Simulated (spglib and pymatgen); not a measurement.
MgVP₂O₇ in C2

Space group C2 (No. 5); a = 6.5797 Å, b = 8.5211 Å, c = 4.5565 Å, α = 90.00°, β = 101.98°, γ = 90.00°

```json
[
 {"atom": "Mg", "site": "2a", "symmetry": "2", "x": "0.0000", "y": "0.7676", "z": "0.0000"},
 {"atom": "V", "site": "2a", "symmetry": "2", "x": "0.0000", "y": "0.1421", "z": "0.0000"},
 {"atom": "P", "site": "4c", "symmetry": "1", "x": "0.2191", "y": "0.4533", "z": "0.4079"},
 {"atom": "O", "site": "4c", "symmetry": "1", "x": "0.1263", "y": "0.9526", "z": "0.2891"},
 {"atom": "O", "site": "4c", "symmetry": "1", "x": "0.2200", "y": "0.6055", "z": "0.2265"},
 {"atom": "O", "site": "4c", "symmetry": "1", "x": "0.2375", "y": "0.3054", "z": "0.2224"},
 {"atom": "O", "site": "2b", "symmetry": "2", "x": "0.5000", "y": "0.9410", "z": "0.5000"}
]
```

Problem. Describe the stacking of atomic layers parallel to (001) and the surface mesh of an ideal cut.

Solution. Surface mesh 5.383 Å × 5.383 Å, angle 104.7°, area 28.03 Å². The stacking repeats (up to a lateral shift) every 4.457 Å. Layers (atoms within 0.1 Å grouped), per mesh:

| layer | height (Å) | atoms | gap to next (Å) |
|---|---|---|---|
| 1 | 0.01 | O2 | 0.29 |
| 2 | 0.30 | O | 0.53 |
| 3 | 0.83 | P | 0.41 |
| 4 | 1.24 | O | 0.41 |
| 5 | 1.65 | P | 0.53 |
| 6 | 2.18 | O | 0.29 |
| 7 | 2.47 | O2 | 1.00 |
| 8 | 3.47 | Mg V | 1.00 |

The structure is the DFT-relaxed one (GGA, GGA+U or r2SCAN) of Materials Project entry mp-2217702. Worked out with spglib and pymatgen to 0.01 Å.
